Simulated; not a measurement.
# 1T-CdClI monolayer in a perpendicular field

Aim: how the 1T-CdClI monolayer screens a field along its normal, and what the field does to its bands. A positive field points along +c.

Program: an electronic-structure code. Level of theory: plane-wave DFT, PBE-D3(BJ), built-in PAW (set soft_1); PAW set soft_1. Results are calculated unless marked as measured.

## (1) Starting point

The cell holds 3 atoms: 1 I, 1 Cd and 1 Cl. Cell: a = 4.120 Å, b = 4.120 Å, c = 35.629 Å, α = 90.0°, β = 90.0°, γ = 120.0°. Vacuum lies along c.

## (2) Relaxation

The starting cell is a guess, so the in-plane lattice and the atoms are relaxed first, with the slab cut off from its images along the normal.

input.yaml

```yaml
crystal:
  lattice:
    - [4.12, 0.0, 0.0]
    - [-2.06, 3.5680246636, 0.0]
    - [0.0, 0.0, 35.6294012916]
  atoms:
    - { symbol: I, position: [0.6666666667, 0.3333333333, 0.4673106871] }
    - { symbol: Cd, position: [0.0, 0.0, 0.5075856861] }
    - { symbol: Cl, position: [0.3333333333, 0.6666666667, 0.5326893129] }
  periodic: [true, true, false]
kpoints:
  mp_grid: { grid: [12, 12, 1] }
hamiltonian:
  xc: pbe
  dispersion: d3bj
  pseudopotentials: { kind: paw, paw: { folder: soft_1 } }
scf:
  occupations: { method: fermi_dirac, width: 0.05 }
  convergence: { dr2_threshold: 1.0e-09 }
relax:
  f_tol: 0.004
  max_steps: 90
  cell: {}
output:
  write_potential: true
  write_density: true
  volumetric_format: npy
```

On the command line:

```console
dft run input.yaml --threads 2 --pin off --max-ram 3072MiB --backend cpu --events-out ev --progress --plain --runs-dir out
```

Numbers of over 12 decimals in the logs are rounded to 6 here.

Output:

```text
Warning: relax.cell: scf.convergence.dr2_threshold = 1e-9 eV is looser than the 1.97350067131e-10 eV advised for a relaxation that steers and ends on the stress (1e-10 eV for each atom of the cell: 3, times the square of relax.cell.stress_2d_tol = 0.05 N/m over 12.3 Å (the atoms' height at the walk's start and 5 Å past either face), 4.055e-2 GPa, over a crystal's default 0.05). What an SCF threshold leaves in a stress goes as its square root, and in the free energy as the threshold itself, and one threshold admits the most on a small cell: [figures from the program's tests cut] Set scf.convergence.dr2_threshold to 1.97350067131e-10 eV or tighter. [rest of the remark cut]
Engine: dft, aarch64-unknown-linux-gnu
Pseudopotentials: kind: paw
Pseudopotential: I, paw, valence charge 17, recommended cutoff 420 eV (normal), soft_1/I.paw
Pseudopotential: Cd, paw, valence charge 20, recommended cutoff 420 eV (normal), soft_1/Cd.paw
Pseudopotential: Cl, paw, valence charge 7, recommended cutoff 420 eV (normal), soft_1/Cl.paw
Functional definition: PBE
  parameter kappa = 0.804
  parameter beta = 0.066725
  exchange = pbe_x(kappa = kappa, mu = beta*pi^2/3)
  correlation = pbe_c(beta = beta)
Crystal: 3 atoms, lattice volume = 523.762 Å³
Basis set: ecut = 420 eV, 10151 PW (Γ), exchange–correlation on 60×60×480 points (8 copies of the dense FFT grid, shifted against one another)
Bands: 27, of which v1, the nominal top of the filled ones, is band 22 counted from 1 (21 counted from 0)
Symmetry: 6 space group operations
Space group: P3m1 (ITA 156), of the structure as read, at distance tolerance 8.1e-5 Å
k-points: 19 of 144 (time reversal used)
Non-local potential: I, projectors of the file, l = 0: 2, l = 1: 2, l = 2: 2, l = 3: 1
Non-local potential: Cd, projectors of the file, l = 0: 3, l = 1: 2, l = 2: 2, l = 3: 1
Non-local potential: Cl, projectors of the file, l = 0: 2, l = 1: 2, l = 2: 1
PAW form: soft (Blöchl's): semilocal exchange-correlation on the pseudo side does not see the compensation charge
PAW one-centre angular grid: I, 590 points (default); XC on 64 Gauss nodes
PAW one-centre angular grid: Cd, 590 points (default); XC on 64 Gauss nodes
PAW one-centre angular grid: Cl, 110 points (default); XC on 64 Gauss nodes
Initial density: superposition of atomic densities (neutral atoms: chi_scale 0, normalization atom)
Initial wavefunctions: pseudopotential atomic-orbital guess
Functional: x = pbe(κ = 0.804, μ = 0.219515), c = pbe(β = 0.066725)
SCF iter   1: F=—  HF=-16849.665876 eV  |F-HF|=—  |Δ(HF+E_count)|=         —  Δρ=1.18e-2  dr2=1.55e0  ethr=3.10e-3  ⟨swp⟩=18.1  Hψ=4410  notcnv=0
preconditioner: auto → Resta (q_TF=auto, 1.806 Å⁻¹)  ε∞=1.5  [insulator: Δε(μ)=3.427 eV  Ē_g=11.948 eV  σ=0.050 eV  W_gap=1.00  n_scr=50 (ndim 8)  ℏωp=8.3 eV  f_vac=0.826  D(μ)=0.00/eV (n_scr^D=0)  ε∞_Penn≈1.5  vacuum switching on, ρ_ref=1.0e-2 e/Å³]
SCF iter   2: F=—  HF=-16849.196752 eV  |F-HF|=—  |Δ(HF+E_count)|=   4.69e-1  Δρ=5.68e-3  dr2=1.56e-1  ethr=3.10e-3  ⟨swp⟩=4.3  Hψ=1122  notcnv=0  defer=18
SCF iter   3: F=—  HF=-16849.167704 eV  |F-HF|=—  |Δ(HF+E_count)|=   2.90e-2  Δρ=2.35e-3  dr2=5.43e-2  ethr=3.54e-4  ⟨swp⟩=5.9  Hψ=1646  notcnv=0  defer=18
SCF iter   4: F=—  HF=-16849.160353 eV  |F-HF|=—  |Δ(HF+E_count)|=   7.35e-3  Δρ=9.79e-4  dr2=1.03e-2  ethr=1.23e-4  ⟨swp⟩=5.3  Hψ=988  notcnv=0  defer=18
SCF iter   5: F=—  HF=-16849.159188 eV  |F-HF|=—  |Δ(HF+E_count)|=   1.16e-3  Δρ=3.69e-4  dr2=3.98e-4  ethr=2.35e-5  ⟨swp⟩=3.1  Hψ=986  notcnv=0  defer=18
SCF iter   6: F=—  HF=-16849.159405 eV  |F-HF|=—  |Δ(HF+E_count)|=   2.17e-4  Δρ=1.09e-4  dr2=4.30e-5  ethr=9.05e-7  ⟨swp⟩=3.3  Hψ=1139  notcnv=0  defer=18
SCF iter   7: F=—  HF=-16849.159425 eV  |F-HF|=—  |Δ(HF+E_count)|=   1.98e-5  Δρ=3.60e-5  dr2=1.52e-5  ethr=9.78e-8  ⟨swp⟩=2.9  Hψ=982  notcnv=0  defer=18
SCF iter   8: F=—  HF=-16849.159429 eV  |F-HF|=—  |Δ(HF+E_count)|=   4.45e-6  Δρ=1.18e-5  dr2=1.02e-6  ethr=3.46e-8  ⟨swp⟩=3.5  Hψ=1026  notcnv=0  defer=18
SCF iter   9: F=—  HF=-16849.159452 eV  |F-HF|=—  |Δ(HF+E_count)|=   2.32e-5  Δρ=3.23e-6  dr2=9.63e-8  ethr=2.31e-9  ⟨swp⟩=3.2  Hψ=1055  notcnv=0  defer=18
SCF iter  10: F=—  HF=-16849.159452 eV  |F-HF|=—  |Δ(HF+E_count)|=   1.27e-8  Δρ=8.58e-7  dr2=5.09e-9  ethr=2.19e-10  ⟨swp⟩=3.6  Hψ=1120  notcnv=0  defer=18
SCF iter  11: F=-16849.159452 eV  HF=-16849.159452 eV  |F-HF|=9.13e-10  |Δ(HF+E_count)|=   2.56e-9  Δρ=1.40e-7  dr2=1.26e-10  ethr=2.27e-12  ⟨swp⟩=13.5  Hψ=3984  notcnv=0
SCF 1 converged in 11 iterations: F = -16849.159452 eV  dr2 = 1.26e-10
  greatest PAW one-centre occupation: 1.000 electrons in one spin orbital (limit 2), on the Cd atom at site 1 (counted from 0), in its partial waves of l = 0
relax step   1: F+E_penalty+E_count = -16849.15945248 eV  Δ(F+E_penalty+E_count) = +0.000e0 eV  max|allowed force component| = 2.606e0 eV/Å  Δτ_max = 0.0000 Å  P = +6.719 N/m  Ω = 523.762 Å³  fix = [c, alpha, beta]  reactions: c +0.000 N/m  (11 SCF iters, accepted)
Crystal: 3 atoms, lattice volume = 530.120 Å³
Basis set: ecut = 420 eV, 10211 PW (Γ), exchange–correlation on 60×60×480 points (8 copies of the dense FFT grid, shifted against one another)
Initial density: handed on by an earlier stage of this run
Initial wavefunctions: those handed on with the density
iter 1 solved again at ethr=7.72e-5 eV; its pass at ethr=3.10e-3 eV (dr2=3.40e-2 eV) is discarded
SCF iter   1: F=—  HF=-16849.876095 eV  |F-HF|=—  |Δ(HF+E_count)|=         —  Δρ=2.38e-3  dr2=2.85e-2  ethr=7.72e-5  ⟨swp⟩=3.2  Hψ=4228  notcnv=0
preconditioner: auto → Resta (q_TF=auto, 1.802 Å⁻¹)  ε∞=1.5  [insulator: Δε(μ)=2.579 eV  Ē_g=11.917 eV  σ=0.050 eV  W_gap=1.00  n_scr=50 (ndim 8)  ℏωp=8.2 eV  f_vac=0.819  D(μ)=0.00/eV (n_scr^D=0)  ε∞_Penn≈1.5  vacuum switching on, ρ_ref=1.0e-2 e/Å³]
SCF iter   2: F=—  HF=-16849.871130 eV  |F-HF|=—  |Δ(HF+E_count)|=   4.97e-3  Δρ=1.15e-3  dr2=5.43e-3  ethr=6.48e-5  ⟨swp⟩=3.6  Hψ=899  notcnv=0
SCF iter   3: F=—  HF=-16849.871489 eV  |F-HF|=—  |Δ(HF+E_count)|=   3.59e-4  Δρ=5.34e-4  dr2=2.62e-3  ethr=1.23e-5  ⟨swp⟩=3.1  Hψ=1131  notcnv=0  defer=7
SCF iter   4: F=—  HF=-16849.871282 eV  |F-HF|=—  |Δ(HF+E_count)|=   2.06e-4  Δρ=1.96e-4  dr2=3.39e-4  ethr=5.95e-6  ⟨swp⟩=3.3  Hψ=866  notcnv=0  defer=7
SCF iter   5: F=—  HF=-16849.871298 eV  |F-HF|=—  |Δ(HF+E_count)|=   1.57e-5  Δρ=5.46e-5  dr2=1.18e-5  ethr=7.70e-7  ⟨swp⟩=2.7  Hψ=788  notcnv=0  defer=7
SCF iter   6: F=—  HF=-16849.871288 eV  |F-HF|=—  |Δ(HF+E_count)|=   9.63e-6  Δρ=1.94e-5  dr2=1.58e-6  ethr=2.69e-8  ⟨swp⟩=3.2  Hψ=1030  notcnv=0  defer=7
[...]
SCF iter   6: F=—  HF=-16850.085805 eV  |F-HF|=—  |Δ(HF+E_count)|=   8.89e-6  Δρ=2.96e-5  dr2=3.06e-6  ethr=1.26e-7  ⟨swp⟩=3.2  Hψ=889  notcnv=0  defer=15
SCF iter   7: F=—  HF=-16850.085836 eV  |F-HF|=—  |Δ(HF+E_count)|=   3.11e-5  Δρ=4.78e-6  dr2=1.02e-7  ethr=6.96e-9  ⟨swp⟩=3.1  Hψ=989  notcnv=0  defer=16
SCF iter   8: F=—  HF=-16850.085836 eV  |F-HF|=—  |Δ(HF+E_count)|=   8.52e-8  Δρ=1.37e-6  dr2=5.65e-9  ethr=2.31e-10  ⟨swp⟩=3.3  Hψ=1108  notcnv=0  defer=16
SCF iter   9: F=-16850.085836 eV  HF=-16850.085836 eV  |F-HF|=5.75e-10  |Δ(HF+E_count)|=   9.41e-9  Δρ=3.71e-7  dr2=7.18e-10  ethr=2.27e-12  ⟨swp⟩=12.2  Hψ=3853  notcnv=0
SCF 3 converged in 9 iterations: F = -16850.085836 eV  dr2 = 7.18e-10
relax step   3: F+E_penalty+E_count = -16850.08583614 eV  Δ(F+E_penalty+E_count) = -2.145e-1 eV  max|allowed force component| = 2.451e-1 eV/Å  Δτ_max = 0.1938 Å  P = +0.098 N/m  Ω = 520.783 Å³  energy of the carried Pulay correction = +7.205e-5 eV  fix = [c, alpha, beta]  reactions: c +0.000 N/m  (9 SCF iters, accepted)
[...]
relax step   4: F+E_penalty+E_count = -16850.09601095 eV  Δ(F+E_penalty+E_count) = -1.017e-2 eV  max|allowed force component| = 4.014e-3 eV/Å  Δτ_max = 0.0544 Å  P = -0.123 N/m  Ω = 515.272 Å³  energy of the carried Pulay correction = +2.072e-4 eV  fix = [c, alpha, beta]  reactions: c -0.000 N/m  (8 SCF iters, accepted)
[...]
relax step   5: F+E_penalty+E_count = -16850.09625081 eV  Δ(F+E_penalty+E_count) = -2.399e-4 eV  max|allowed force component| = 1.009e-2 eV/Å  Δτ_max = 0.0036 Å  P = -0.081 N/m  Ω = 513.899 Å³  energy of the carried Pulay correction = +2.412e-4 eV  fix = [c, alpha, beta]  reactions: c -0.000 N/m  (7 SCF iters, accepted)
[...]
relax step   6: F+E_penalty+E_count = -16850.09639549 eV  Δ(F+E_penalty+E_count) = -1.447e-4 eV  max|allowed force component| = 2.325e-3 eV/Å  Δτ_max = 0.0013 Å  P = -0.010 N/m  Ω = 512.479 Å³  energy of the carried Pulay correction = +2.766e-4 eV  fix = [c, alpha, beta]  reactions: c -0.000 N/m  (7 SCF iters, accepted)
Initial wavefunctions: pseudopotential atomic-orbital guess (no wavefunctions were taken with the density)
iter 1 solved again at ethr=3.37e-6 eV; its pass at ethr=3.10e-3 eV (dr2=1.48e-3 eV) is discarded
SCF iter   1: F=—  HF=-16850.096105 eV  |F-HF|=—  |Δ(HF+E_count)|=         —  Δρ=1.29e-5  dr2=1.81e-7  ethr=3.37e-6  ⟨swp⟩=4.3  Hψ=5953  notcnv=0
eigensolver tolerance schedule: the retry pair's looser diagonalisation over-reported the residual by 8196.37 of it (diagonalisation noise at an unbounded share of the residual, at the tolerance the schedule requests for it); recorded, not acted on — ethr = c·dr2/N_el stays at c = 1.0e-1
preconditioner: auto → Resta (q_TF=auto, 1.812 Å⁻¹)  ε∞=1.5  [insulator: Δε(μ)=2.417 eV  Ē_g=11.746 eV  σ=0.050 eV  W_gap=1.00  n_scr=38 (ndim 8)  ℏωp=8.4 eV  f_vac=0.808  D(μ)=0.00/eV (n_scr^D=0)  ε∞_Penn≈1.5  vacuum switching on, ρ_ref=1.0e-2 e/Å³]
SCF iter   2: F=—  HF=-16850.096149 eV  |F-HF|=—  |Δ(HF+E_count)|=   4.44e-5  Δρ=5.87e-6  dr2=5.81e-8  ethr=4.11e-10  ⟨swp⟩=5.4  Hψ=1812  notcnv=0
SCF iter   3: F=—  HF=-16850.096149 eV  |F-HF|=—  |Δ(HF+E_count)|=   3.04e-8  Δρ=2.57e-6  dr2=6.33e-9  ethr=1.32e-10  ⟨swp⟩=3.3  Hψ=1068  notcnv=0
iter 4 met the thresholds in force, and the SCF goes on: an eigenvalue changes by 2.94 meV, over its tolerance of 1.07 meV (output.eigenvalues, Limitations)
SCF iter   4: F=-16850.096149 eV  HF=-16850.096149 eV  |F-HF|=9.42e-10  |Δ(HF+E_count)|=   1.24e-8  Δρ=2.87e-7  dr2=3.01e-10  ethr=2.27e-12  ⟨swp⟩=23.2  Hψ=4968  notcnv=0
SCF iter   5: F=-16850.096149 eV  HF=-16850.096149 eV  |F-HF|=3.64e-11  |Δ(HF+E_count)|=  7.71e-10  Δρ=1.27e-7  dr2=1.57e-10  ethr=1.00e-12  ⟨swp⟩=10.2  Hψ=3238  notcnv=0
SCF 7 converged in 5 iterations: F = -16850.096149 eV  dr2 = 1.57e-10
relax step   7: F+E_penalty+E_count = -16850.09614932 eV  Δ(F+E_penalty+E_count) = +2.462e-4 eV  max|allowed force component| = 2.378e-3 eV/Å  Δτ_max = 0.0000 Å  P = -0.012 N/m  Ω = 512.479 Å³  fix = [c, alpha, beta]  reactions: c -0.000 N/m  stress off target by 1.16e-2 N/m on what of the cell is left free  SCF on the basis re-selected at this cell (its energy is not comparable with the rows above)  (5 SCF iters)
basis re-selected at this cell: Δ(F+E_penalty+E_count) = +2.462e-4 eV, ΔP = -0.001 N/m vs the last step (what re-selecting the basis moved, of the pressure what is left beyond the Pulay correction that the steps carried, after the strain that the cell walked since its last selection, with what the two solves' SCF thresholds leave and, on support functions, any second-order correction that the steps lacked; it is no m [...]
WARN: The output density's exchange-correlation potential varies sharply where the density is thin. Do not read a vacuum level from v_tot or v_xc, or from such a field of the output density. On a cell that repeats whose density bears no net charge and no dipole along the vacuum's axis use v_es (v_loc + v_h of the components); under efield.dipole_correction with no amplitude use v_es + v_field, which holds any externa [...]
SCF converged after 5 iterations
an eigenvalue changed by more than its tolerance at an iteration that met the thresholds in force, so the SCF went on 1 time: the last check found none over its tolerance
Free energy (F): -16850.096149 eV
Harris-Foulkes:  -16850.096149 eV  (|F-HF|=3.64e-11)
Internal energy: -16850.096149 eV  (E = F + TS)
E sigma→0 (E₀):  -16850.096149 eV
Fermi energy:    -5.023355 eV
--- Per-component energies (eV) ---
  E_band       = -1447.883986
  E_kinetic    = 751.427032
  E_local      = -96899.987899  (includes V_loc(G=0)·N_el)
  E_nonlocal   = 268.194527
  E_hartree    = 47872.737195
  E_xc         = -371.176348
  E_vxc        = -422.542694  (∫ρ·V_xc dr)
  E_paw        = -9543.217461  (= ΣΔE_a)
  E_vpaw       = -890.447068  (= ΣTr[D̂ρ^β])
  E_aug_tail   = -0.002074  (compensation charges beyond the density's cutoff)
  E_ewald      = 41072.562377
  E_disp       = -0.633500  (pairwise vdW)
  E_smearing   = -0.000000  (= −TS)
  E_closure    = 0.000000  (closes the sum)
  Σ components = -16850.096149   (vs F -16850.096149, Δ=0.00e0)
--- Forces (eV/Å), atoms counted from 1 ---
  atom   1  I      0.00000000     0.00000000    -0.00001756
  atom   2  Cd    -0.00000000    -0.00000000    -0.00236041
  atom   3  Cl     0.00000000     0.00000000     0.00237860
  max |Σ_I F_I| component: 6.25e-7 eV/Å
--- 2D stress c σ (N/m, compression-positive) ---
       -0.011591       0.000000      -0.000000
        0.000000      -0.011591      -0.000000
       -0.000000      -0.000000      -0.000000
  P = ½ c Tr σ = -0.0116 N/m
--- Band table (eV; the first three rows and the last of 19) ---
  k-point 0: bands = [... 18 lower, -8.1853, -7.8458, -6.2645, -6.2645, -3.8474, -1.5470 (-1.5470°), -0.5514 (-0.5527°), -0.0629, ... 1 higher]
  k-point 1: bands = [... 18 lower, -8.2206, -7.8128, -6.5677, -6.3141, -3.6667, -1.2729 (-1.2729°), -0.5191 (-0.5200°), -0.0460, ... 1 higher]
  k-point 2: bands = [... 18 lower, -8.3187, -7.7368, -7.2094, -6.4384, -3.3103, -0.9806 (-0.9806°), -0.4407 (-0.4409°), 0.1206, ... 1 higher]
  k-point 18: bands = [... 18 lower, -9.1343, -8.8175, -7.7139, -7.1726, -3.0708, -0.2069, 0.4217, 1.1019, ... 1 higher]
  ° read free of the cell's end (the report's vacuum.weakly_bound_levels)
--- Relaxed structure (6 steps of the walk, 6 accepted, 1 SCFs on fresh bases) ---
  F+E_penalty+E_count = -16850.09614932 eV   max|allowed force component| = 2.378e-3 eV/Å   (the final SCF, on the basis selected at the relaxed cell)
  cell:  # Å, volume = 512.4794 Å³
    - [4.075385, -1.6510890014385605e-18, 0]
    - [-2.037692, 3.529387, 0]
    - [0, 0, 35.6294012916]
  atoms:
    - { symbol: I, position: [0.666667, 0.333333, 0.456077] }
    - { symbol: Cd, position: [-8.5741268242688995e-19, 0, 0.506693] }
    - { symbol: Cl, position: [0.333333, 0.666667, 0.544816] }
```

Run time: 85 s. Hardware: 2 threads of Arm Neoverse V1, shared host; peak memory 0.75 GiB; 2.8 min of CPU time.

Step by step:

```
step  energy less that of the first step (eV)  largest force component (eV/Å)  volume (Å³)
   1                                   0.0000                          2.6056       523.76
   2                                  -0.7119                          1.2427       530.12
   3                                  -0.9264                          0.2451       520.78
   4                                  -0.9366                          0.0040       515.27
   5                                  -0.9368                          0.0101       513.90
   6                                  -0.9369                          0.0023       512.48
  7*                                  -0.9367                          0.0024       512.48
```

Relaxation steps marked * repeat the geometry before them on a plane-wave basis chosen anew for their cell, so energy and pressure can jump there.

Forces are held to the 6 operations that the run works with; a distortion that breaks them can't arise in this run.

```
cell as run  before  after  change
      a (Å)   4.120  4.075  -1.1 %
      b (Å)   4.120  4.075  -1.1 %
```

The atoms that moved most (Å, along periodic axes as changes of fractional coordinates times the final cell, across vacuum about the mean position):

```
atom     dx     dy      dz  length
 Cl3  0.000  0.000   0.432   0.432
  I1  0.000  0.000  -0.400   0.400
 Cd2  0.000  0.000  -0.032   0.032
```

The relaxed structure:

```xyz
3
Lattice="4.0754 0.0000 0.0000 -2.0377 3.5294 0.0000 0.0000 0.0000 35.6294" Properties=species:S:1:pos:R:3
I     2.0377    1.1765   16.2498
Cd    0.0000    0.0000   18.0532
Cl    0.0000    2.3529   19.4115
```

Numbers from this step:

```yaml
gap_on_the_k_mesh: 2.417 eV
```

The lattice constant a goes from 4.120 to 4.075 Å.

[end of part 1 of 3]

[Logs are printed without paths, hosts, clocks, repeated set-up lines and the standing remarks that a program may print on its own settings, such as how far it seeks lower states.]

[Hosts, paths, dates, database ids (printed as entryN), source tags and the programs' standing remarks are cut or masked in the printed files.]

[Maps of the electrostatic potential energy from the program leave out the sawtooth potential of an applied field or a dipole correction, so their vacuum need not be flat; planar profiles and work functions include it.]
